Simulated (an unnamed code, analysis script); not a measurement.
## GdPd3: a spin model from a few spirals

Spin spirals of GdPd3 were computed at several wavevectors. Derive the leading couplings by hand from a few of them, and predict one that is withheld.

Program: the unnamed code. Level of theory: LDA, PAW set soft_1. Results are calculated unless marked as measured.

The database entry behind the starting cell differs from later determinations by our own check (about 0.3 % short), so it need not match the best structure at ambient conditions.

## (1) Starting point

It takes space group Pm-3m (No. 221, cubic). Conventional cell: a = 4.080 Å, b = 4.080 Å, c = 4.080 Å, α = 90.00°, β = 90.00°, γ = 90.00°. Gd has 12 Pd at 2.88 Å nearest. Nearest to Pd lie 4 Gd at 2.88 Å and 8 Pd at 2.88 Å. Farther neighbours are not listed.

As a file:

```cif
data_structure
_symmetry_space_group_name_H-M 'P 1'
_symmetry_Int_Tables_number 1
_cell_length_a 4.0800
_cell_length_b 4.0800
_cell_length_c 4.0800
_cell_angle_alpha 90.000
_cell_angle_beta 90.000
_cell_angle_gamma 90.000
_cell_volume 67.92
loop_
_atom_site_label
_atom_site_type_symbol
_atom_site_fract_x
_atom_site_fract_y
_atom_site_fract_z
_atom_site_occupancy
Gd1 Gd 0.00000 0.00000 0.00000 1
Pd2 Pd 0.00000 0.50000 0.50000 1
Pd3 Pd 0.50000 0.00000 0.50000 1
Pd4 Pd 0.50000 0.50000 0.00000 1
```

## (2) One of the runs

Input file input.yaml:

```yaml
crystal:
  lattice:
    - [4.08, 0.0, 0.0]
    - [0.0, 4.08, 0.0]
    - [0.0, 0.0, 4.08]
  atoms:
    - { symbol: Gd, position: [0.0, 0.0, 0.0], spin: 6.92, spin_axis: [1.0, 0.0, 0.0] }
    - { symbol: Pd, position: [0.0, 0.5, 0.5] }
    - { symbol: Pd, position: [0.5, 0.0, 0.5] }
    - { symbol: Pd, position: [0.5, 0.5, 0.0] }
kpoints:
  mp_grid: { grid: [12, 12, 12] }
hamiltonian:
  xc: lda
  pseudopotentials: { kind: paw, paw: { folder: soft_1 }, xc_functional: pbe }
scf:
  occupations: { method: fermi_dirac, width: 0.05 }
  max_iter: 120
  convergence: { dr2_threshold: 1.0e-08 }
  lower_state_search: "off"
basis:
  ecutwfc: 420.0
magnetization:
  noncollinear: true
  spin_spiral: { q: [0.5, 0.5, 0.5] }
checkpoint:
  read: start
```

Run with:

```sh
$ dft run input.yaml --threads 2 --pin off --max-ram 5632MiB --backend cpu --events-out ev --progress --plain --runs-dir out
```

Numbers of over 12 decimals in the logs are rounded to 6 here.

The log of the run:

```text
Warning: checkpoint.read: spin treatment differs: saved collinear, current noncollinear; the saved charge density seeds this run and the saved magnetisation is carried along the axis that this deck's starting moments share; the saved density holds an absolute magnetisation of 7.1e0 μB; saved orbitals and DFT+U occupations are not carried; the saved PAW projector densities are carried along that axis
[...]
E_nonlocal   = 1587.062209
  E_hartree    = 3067.485208
  E_xc         = -630.846720
  E_vxc        = -745.717645  (∫ρ·V_xc dr)
  E_paw        = -17356.442917  (= ΣΔE_a)
  E_vpaw       = -1519.355810  (= ΣTr[D̂ρ^β])
  E_aug_tail   = 0.000575  (compensation charges beyond the density's cutoff)
  E_ewald      = -10485.591104
  E_core_change = 3.322386  (= ΣΔE_core)
  E_smearing   = -0.017800  (= −TS)
  E_closure    = 0.000000  (closes the sum)
  Σ components = -29664.560358   (vs F -29664.560358, Δ=0.00e0)
[key lines of the parts left out:]
SCF converged after 6 iterations
Magnetization: |M| = 6.4836 μB,  M = (+6.4836, -0.0000, +0.0000) μB
Free energy (F): -29664.560358 eV
Fermi energy:    18.251748 eV
```

Wall time 3.2 min (2 threads of Arm Neoverse V1, shared host); peak memory 1.8 GiB.

## (3) The energies

All runs are this input with another q; energies count from q = 0, for the one Gd atom of the cell, with the moments at 90° to the axis. The moment in the atom's sphere stays within 1 % of 6.91 μB.

| q (reciprocal lattice) | E(q) − E(0) (meV) |
| --- | --- |
| (0, 0.333, 0) | -0.31 |
| (0, 0.5, 0) | -0.56 |
| (0.333, 0.5, 0) | -2.13 |
| (0.5, 0.5, 0) | ? |
| (0.333, 0.333, 0) | -1.71 |
| (0.167, 0.167, 0) | -0.31 |
| (0.167, 0.167, 0.167) | -0.46 |
| (0.333, 0.333, 0.333) | -3.65 |
| (0.5, 0.5, 0.5) | -3.62 |

Wanted: the energy at q = (0.5, 0.5, 0).

## (4) The model

With E = −Σ J_ij e_i·e_j over ordered pairs of unit vectors, a spiral of cone angle θ has e_i·e_j = cos²θ + sin²θ cos(2π q·n) for atoms a lattice vector n apart. So E(q) − E(0) = sin²θ Σ_shells J_s c_s(q), with c_s(q) = Σ_n [1 − cos(2π q·n)] over the vectors of shell s; here sin²θ = 1.

The nearest 3 shells of Gd: 6 atoms at 4.08 Å, 12 atoms at 5.77 Å and 8 atoms at 7.07 Å.

| q | c_1 | c_2 | c_3 |
| --- | --- | --- | --- |
| (0, 0.333, 0) | 3 | 12 | 12 |
| (0, 0.5, 0) | 4 | 16 | 16 |
| (0.333, 0.5, 0) | 7 | 16 | 4 |
| (0.5, 0.5, 0) | 8 | 16 | 0 |
| (0.333, 0.333, 0) | 6 | 15 | 6 |
| (0.167, 0.167, 0) | 2 | 7 | 6 |
| (0.167, 0.167, 0.167) | 3 | 9 | 7 |
| (0.333, 0.333, 0.333) | 9 | 9 | 9 |
| (0.5, 0.5, 0.5) | 12 | 0 | 16 |

## (5) Solving for the couplings

3 wavevectors fix 3 couplings:

- 3 J_1 + 12 J_2 + 12 J_3 = -0.31 meV, at q = (0, 0.333, 0)
- 6 J_1 + 15 J_2 + 6 J_3 = -1.71 meV, at q = (0.333, 0.333, 0)
- 12 J_1 + 0 J_2 + 16 J_3 = -3.62 meV, at q = (0.5, 0.5, 0.5)

The solution is J_1 = -0.373 meV, J_2 = 0.0138 meV and J_3 = 0.0536 meV. The other points test it:

| q | from the model (meV) | computed (meV) |
| --- | --- | --- |
| (0, 0.5, 0) | -0.41 | -0.56 |
| (0.333, 0.5, 0) | -2.18 | -2.13 |
| (0.167, 0.167, 0) | -0.33 | -0.31 |
| (0.167, 0.167, 0.167) | -0.62 | -0.46 |
| (0.333, 0.333, 0.333) | -2.75 | -3.65 |

At the withheld point, 8 × (-0.373) + 16 × (0.0138) + 0 × (0.0536) = -2.76 meV.

## (6) An ordering temperature

In mean field, classical unit spins order at k_BT = (2/3) J(q*), where J(q) = J(0) − Σ J_s c_s(q) and q* makes it largest. Here J(0) = 6 × (-0.373) + 12 × (0.0138) + 8 × (0.0536) = -1.64 meV. On a grid of twelfths the sum Σ J_s c_s is lowest, -3.62 meV, at q* = (0.5, 0.5, 0.5) (or a point equivalent to it), so J(q*) = 1.976 meV. T = 2 × 1.976 / (3 × 0.08617) = 15.3 K.

## (7) Summary of results

```json
{
 "predicted at the withheld point": "-2.76 meV",
 "computed there": "-2.57 meV",
 "J_1": "-0.373 meV",
 "J_2": "0.0138 meV",
 "J_3": "0.0536 meV",
 "mean-field temperature by hand": "15.3 K"
}
```

What this shows: The model predicts -2.76 meV at the withheld point, and the run gave -2.57 meV, a miss of 5.4 % of the energy range. The points that fix the couplings were chosen among well-conditioned sets, weighing the miss at the visible test points against simple coefficients; there 3 shells miss by up to 0.90 meV, 25 % of the range. That is too much: this solution does not describe the spirals, and its couplings and temperature are no more than a scale. A least-squares fit of 4 shells to the points with a result, r.m.s. miss 0.27 meV, gives J_1 = -0.386, J_2 = 0.0266 and J_3 = 0.0483 meV and 16.0 K. Mean field leaves out fluctuations and runs high. No spin–orbit coupling is included. Energies are free energies at a smearing of 0.05 eV, and with partly filled levels differences shift, at times strongly, as the smearing goes to zero. In doubt: the program's search for lower states was switched off, so a lower magnetic state than those reached may exist.

[Logs and program files are shortened in this print: banners, set-up blocks, solver, clock and traceback lines can be left out without a mark of their own.]

[Logs are printed without paths, hosts, clocks, repeated set-up lines and the standing remarks that a program may print on its own settings, such as how far it seeks lower states.]

[Hosts, paths, dates, database ids (printed as entryN), source tags and the programs' standing remarks are cut or masked in the printed files.]
